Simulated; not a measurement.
DFT, r2SCAN, plane waves, its soft PAW files of 3 December: Rb(PRh)2, supercell, atoms displaced (from the phase in space group 139, mp-1207113) (P8Rb4Rh8), 20 atoms. Basis and mesh were picked for this test and aren't claimed converged.

```yaml
cell: 14.86, 14.86, 7.43 Å; 149.5, 149.5, 43.7°
distance_to_the_nearest_atom: 2.25 to 3.49 Å
task: single point
k mesh: 2×2×6
hamiltonian.xc: r2scan
kind_of_files: paw
scf.occupations.method: fermi_dirac
scf.occupations.width: 0.05 eV
output.forces: true
binding of workers (--pin): off
k-point pools (--kpoint-pools): 1
memory maximum (--max-ram): 8GiB
accuracy: medium (default)
basis.precision: auto (default)
basis.xc_grid: 4 (default)
scf.eigensolver.kind: auto (default)
scf.convergence.dr2_threshold: 4.21869e-07 (default)
scf.lower_state_search: light (default)
k-points after symmetry: 16
bands_at_the_start: 126
electrons: 212
plane waves at Γ: 10719
cutoff (eV): 500
FFT grid: 60×60×60
symmetry_operations: 1
```

Settings of this run: scf.mixing.algorithm = anderson, scf.mixing.preconditioner = auto, scf.mixing.ndim = 1; 4 threads.

```
iteration  dr2 (eV)    Hψ
---------  --------  ----
1            1.71e2  9546
2            7.89e0  5497
3            4.81e0  3910
4            2.82e0  2055
5            1.80e0  2057
6            1.17e0  2126
7           7.77e-1  2120
8           5.26e-1  2131
9           3.59e-1  2096
10          2.48e-1  1937
11          1.71e-1  1953
12          1.19e-1  1929
13          8.26e-2  1929
14          5.78e-2  1929
…                 …     …
25          1.21e-3  1932
26          8.60e-4  1931
27          6.05e-4  1932
28          4.29e-4  1940
29          3.02e-4  1938
30          2.14e-4  2013
31          1.51e-4  1981
32          1.07e-4  1945
…                 …     …
42          3.37e-6  1942
43          2.38e-6  2044
44          1.69e-6  1932
45          1.19e-6  1937
46          8.46e-7  1936
47          5.98e-7  1932
48          4.24e-7  1931
49          2.94e-7  5225
```

It converged after 49 SCF iterations.

Q: Which change of one setting makes this cycle converge in far fewer steps?

A: One answer among several that fit: scf.mixing.ndim = not set (15 SCF iterations) or scf.mixing.ndim = 4 (18 SCF iterations), all else kept. With more settings changed, the fewest of all runs of this system: scf.mixing.algorithm = auto (default), scf.mixing.preconditioner = ldos, scf.mixing.ndim = not set (10). In that run the program took: scf.eigensolver.kind band_cg, --slots 4. The first change moves the result by: energy under 0.001 meV/atom, forces (largest component) 0.17 meV/Å. Counts are of single runs.

Keys are those of the program.
